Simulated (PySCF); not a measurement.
Gas-phase reaction: 4 AlH2Cl = 2 AlCl2 + 2 H + Al2H6

Computed with PySCF and rigid-rotor harmonic-oscillator thermochemistry at 1 bar. † marks an energy on the PBE0/def2-TZVP geometry and frequencies; other levels use their own. 6-31G* has spherical d functions here. Open shells (unrestricted): AlCl2 (multiplicity 2), H (multiplicity 2); the rest are closed-shell singlets. AlH2Cl, Al2H6: computed as isolated molecules; such fragments, hydroxides, amides, oligomers or adducts are transient or little studied in the gas.

HF/6-31G* gives ΔH°(298 K) = 452 kJ.

### Question
What do BLYP/def2-TZVP†, PBE0/def2-QZVP†, M06-2X/def2-TZVP† give?

### Answer
BLYP/def2-TZVP†: 565 kJ; PBE0/def2-QZVP†: 524 kJ; M06-2X/def2-TZVP†: 529 kJ. For scale, ΔH°(298 K) is 452 kJ at this level, 583 kJ at ωB97M-V/def2-TZVP†, and runs from 447 to 583 kJ over the 19 levels computed († marks an energy on the PBE0/def2-TZVP geometry).
